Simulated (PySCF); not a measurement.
Gas-phase reaction: 2 H2BNH2 + 2 C2H2 (acetylene) → 2 HBNH + C4H8 (trans-2-butene)

Method: PySCF energies plus ideal-gas RRHO corrections (1 bar). † marks an energy on the PBE0/def2-TZVP geometry and frequencies; other levels use their own. MP2 freezes the core. All species are closed-shell singlets. H2BNH2, HBNH: computed as isolated molecules; such fragments, hydroxides, amides, oligomers or adducts are transient or little studied in the gas. MP2 isn't extrapolated to the basis-set limit.

```csv
level,"ΔH°(298 K), kJ"
MP2/def2-SVP†,-240
PBE/def2-SVP,(withheld)
PBE/def2-TZVP†,(withheld)
ωB97M-V/def2-TZVP†,-215
ωB97X-V/def2-TZVP†,-224
```

Question: Some entries are withheld; supply them.

Answer: 
- PBE/def2-SVP, ΔH°(298 K), kJ: -264
- PBE/def2-TZVP†, ΔH°(298 K), kJ: -233
